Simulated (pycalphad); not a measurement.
An equivalent pycalphad script:

```python
from pycalphad import Database, equilibrium, calculate, variables as v
import numpy as np
db = Database('COST507.tdb')
comps = ['CU', 'Y', 'VA']
phases = ['BCC_A2', 'CU2Y_H', 'CU2Y_R', 'CU4Y', 'CU6Y', 'CU7Y2', 'CUY', 'FCC_A1', 'HCP_A3', 'LIQUID']
eq = equilibrium(db, comps, phases, {v.X('Y'): 0.006, v.T: np.arange(2000, 499, -25), v.P: 101325, v.N: 1}, output=['HM', 'SM'])
```

Computed with pycalphad from the COST 507 light-alloy database (1999), at 1 atm. The data set is of 1999 and partly superseded. Phase fractions are per mole of atoms. Diffusion is slow at the low end, where real alloys seldom reach equilibrium.

Results at three of the temperatures:

```
T = 1950.00 K, P = 101325 Pa, N = 1 mol of atoms
G = -125667 J/mol, H = 60520 J/mol, S = 95.48 J/(mol K)  (SER reference)
chemical potentials (J/mol): Cu -124636, Y -296471
phase             fraction      x(Cu)       x(Y)
LIQUID              1.0000     0.9940     0.0060
```

```
T = 1775.00 K, P = 101325 Pa, N = 1 mol of atoms
G = -109213 J/mol, H = 55016 J/mol, S = 92.52 J/(mol K)  (SER reference)
chemical potentials (J/mol): Cu -108218, Y -273982
phase             fraction      x(Cu)       x(Y)
LIQUID              1.0000     0.9940     0.0060
```

```
T = 1650.00 K, P = 101325 Pa, N = 1 mol of atoms
G = -97789 J/mol, H = 51085 J/mol, S = 90.23 J/(mol K)  (SER reference)
chemical potentials (J/mol): Cu -96820, Y -258371
phase             fraction      x(Cu)       x(Y)
LIQUID              1.0000     0.9940     0.0060
```

Changes of the phase set, refined by bisection:

| T (°C) | phases above | phases below |
|---|---|---|
| 1077.3 | liquid | fcc + liquid |
| 879.6 | fcc + liquid | CU6Y + fcc |

Database names, with the compositions (at.%) that they take in these runs: CU6Y: Cu 85-87 Y 13-15.
